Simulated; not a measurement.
## NiPbO3: electronic free energy of the static lattice less the lowest against volume, fitted and tested on a withheld row

System: NiPbO3, 2 Ni, 2 Pb and 6 O in the cell, space group R3c. From the study “Predicting a coupling of NiPbO3 from a short series in isotropic strain”.

Method: PBEsol with U = 6 eV on Ni d; plane-wave spin-polarised DFT, collinear, default PAW files, exchange couplings from one run's states. Settings shared by all rows: cutoff 420 eV, 6×6×6 k-mesh, Fermi-Dirac occupations, smearing width 0.05 eV, search for lower states off, 6×6×6 mesh for the sums, bands up to c100, PAW set soft 2, starting moments 1.6 -1.6 0 0 0 0 0 0 0 0 μB. The program's warnings: symmetry narrowed by occupation matrices.

Each row is one run; the cell is scaled evenly and the fractional positions agree within 0.0002.

Computed values, one withheld (times on 4 threads of Arm Neoverse V2, shared host):

| volume (Å³/atom) | electronic free energy of the static lattice less the lowest (meV/atom) | time |
| --- | --- | --- |
| 10.408 | 103.5 | 8.5 min |
| 11.073 | 24.5 | 8.3 min |
| 11.764 | 0.0 | 9.3 min |
| 12.484 | ? | 10 min |
| 13.233 | 72.6 | 11 min |

**Question.** What electronic free energy of the static lattice less the lowest should the row at volume = 12.484 Å³/atom hold? Fit a suitable law to the other rows.

**Law.** Energy against volume follows the Birch–Murnaghan form, which is a polynomial in the Eulerian strain: second order (which fixes B′ at 4), a parabola in t = (V/11.764)^(−2/3) − 1. In symbols, E = c0 + c1 t + c2 t², with electronic free energy of the static lattice less the lowest in meV/atom.

**Fit.** Least squares on 4 rows gives c0 = -0.47802, c1 = 59.364 and c2 = 13640.2.

| volume (Å³/atom) | t | computed | fit | computed − fit |
| --- | --- | --- | --- | --- |
| 10.408 | 0.085072 | 103.5 | 103.29 | 0.21 |
| 11.073 | 0.041182 | 24.5 | 25.10 | -0.60 |
| 11.764 | 0 | 0.0 | -0.48 | 0.48 |
| 13.233 | -0.075448 | 72.6 | 72.69 | -0.09 |

The slope vanishes at t = -0.002176, so the minimum lies at V = 11.764 × (1 + t)^(−3/2) = 11.8 Å³/atom. There B = V d²E/dV² = (4/9)(1 + t)² (d²E/dt²) / V = 164 GPa.

Shape and fractional positions are held, so this modulus can lie above that of a cell free to relax.

**Prediction.** At volume = 12.484 Å³/atom, t = -0.038829, so the law predicts 17.78 meV/atom. The computed value is 19.1 meV/atom, 1.32 above the prediction. The row lies between fitted rows, so this is an interpolation.

[Hosts, paths, dates, database ids (printed as entryN), source tags and the programs' standing remarks are cut or masked in the printed files.]

[Where a cell is said to come from a database of computed structures, the database is the Materials Project.]
